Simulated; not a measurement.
A set of cells, compared by their volume per atom.

Cell A: CrB4 (Immm), 5 atoms in the cell; this is a cell whose start was taken from, or built on, an entry of a structure database, and that this text hasn't matched to a measured one; spin state with PBE: no moments, k-point mesh 14×14×14 on the run's own vectors.
```yaml
crystal:
  lattice:
    - [-2.85182, 0.00000, 0.00000]
    - [-1.42591, -2.37263, 2.74160]
    - [-1.42591, 2.37263, 2.74160]
  atoms:
    - { symbol: Cr, position: [0.00000, 0.00000, 0.00000] }
    - { symbol: B, position: [0.34220, 0.46220, 0.85341] }
    - { symbol: B, position: [0.65780, 0.53780, 0.14659] }
    - { symbol: B, position: [0.34220, 0.85341, 0.46220] }
    - { symbol: B, position: [0.65780, 0.14659, 0.53780] }
```

Cell B: CrB4 (Pnnm), 10 atoms in the cell; this is a cell whose start was taken from, or built on, an entry of a structure database, and that this text hasn't matched to a measured one; spin state with PBE: no moments, k-point mesh 12×8×6 on the run's own vectors.
```
CELL_PARAMETERS angstrom
      0.00000     0.00000     2.84991
      4.71932     0.00000     0.00000
      0.00000     5.46935     0.00000
ATOMIC_POSITIONS crystal
  Cr 0.50000 0.50000 0.50000
  Cr 0.00000 0.00000 0.00000
  B  0.50000 0.66476 0.86674
  B  0.50000 0.33524 0.13326
  B  0.00000 0.16476 0.63326
  B  0.00000 0.83524 0.36674
  B  0.50000 0.72379 0.17913
  B  0.50000 0.27621 0.82087
  B  0.00000 0.22379 0.32087
  B  0.00000 0.77621 0.67913
```

Computed with an electronic-structure code (plane waves, PAW), the program's default PAW set. Each column's cells are at rest at that level. No structure search was made; lower ones may exist. The meshes named are those of the closing points.

Values (Å³):

```json
[
 {"system": "A", "PBE": "7.42", "r2SCAN (own geometry)": "7.36"},
 {"system": "B", "PBE": "7.36", "r2SCAN (own geometry)": "7.29"}
]
```

With PBE the value of A exceeds that of B by 0.06 Å³. With r2SCAN (own geometry) the value of A exceeds that of B by 0.07 Å³.

The program is a first-principles code.
